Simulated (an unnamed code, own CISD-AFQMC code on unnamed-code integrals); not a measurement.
H2BO, SMILES `[BH-]O` (excited triplet; H–B–O–H torsion 0°) (charge -1, multiplicity 3). This triplet is an excited state, 0.67 eV above the relaxed singlet at the level frozen-core CCSD(T)/aug-cc-pVTZ // B3LYP-D3(BJ)/def2-TZVPD (unnamed code).

Cartesian coordinates (Å):
SMILES: [BH-]O
```xyz
4

B      0.5760     0.4618     0.0823
O     -0.7419     0.4245     0.0817
H      1.3517    -0.4401    -0.0874
H     -1.1858    -0.4461    -0.0766
```
Charge -1, spin multiplicity 3.

Frozen-core correlation energies in aug-cc-pVDZ at a geometry from B3LYP-D3(BJ)/def2-TZVPD, on an HF energy of -100.66668 Ha (<S^2> = 2.00). Wave-function levels are from the unnamed code, the walk from an own CISD-AFQMC code on the unnamed code integrals (time step 0.005/Ha, trial state from CCSD amplitudes, largest double 0.03).

```tsv
level	correlation energy (mHa)
MP2	-274.3
CCSD	-291.1
CCSD(T)	-300.1
```

What correlation energy does phaseless AFQMC give, and where does it lie among these levels?

-301.4 ± 0.3 mHa (one standard error). AFQMC minus each level: MP2 -27.2 mHa, CCSD -10.3 mHa, CCSD(T) -1.4 mHa.
